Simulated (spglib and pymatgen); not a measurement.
# Ta4Co2PdSe12: a form to analyse

```
Ta4Co2PdSe12
1.0
    7.00813    -1.72025     0.00000
    7.00813     1.72025     0.00000
   -6.71391     0.00000    18.29377
Ta Co Pd Se
4 2 1 12
Direct
  0.37590   0.37590   0.84910
  0.62410   0.62410   0.15090
  0.25380   0.25380   0.59390
  0.74620   0.74620   0.40610
  0.77060   0.77060   0.71580
  0.22940   0.22940   0.28420
  0.00000   0.00000   0.00000
  0.02560   0.02560   0.88060
  0.97440   0.97440   0.11940
  0.37460   0.37460   0.39430
  0.62540   0.62540   0.60570
  0.86270   0.86270   0.55040
  0.13730   0.13730   0.44960
  0.19320   0.19320   0.76390
  0.80680   0.80680   0.23610
  0.81530   0.81530   0.92640
  0.18470   0.18470   0.07360
  0.39390   0.39390   0.71890
  0.60610   0.60610   0.28110
```

### Question
Compute the reciprocal basis b1, b2, b3 (a_i·b_j = 2π δ_ij).

### Answer
rows in 1/Å:
```
 0.4483  -1.8262   0.1645
 0.4483   1.8262   0.1645
 0.0000   0.0000   0.3435
```

Zone volume 0.5624 Å⁻³.

### Question
Reduce the Γ-centred 8×8×2 Monkhorst–Pack mesh by symmetry and time reversal: how many points are left?

### Answer
42 of 128.

Coordinates from mp-505133 of the Materials Project (computed, not measured). (spglib and pymatgen; tolerance 0.01 Å.)
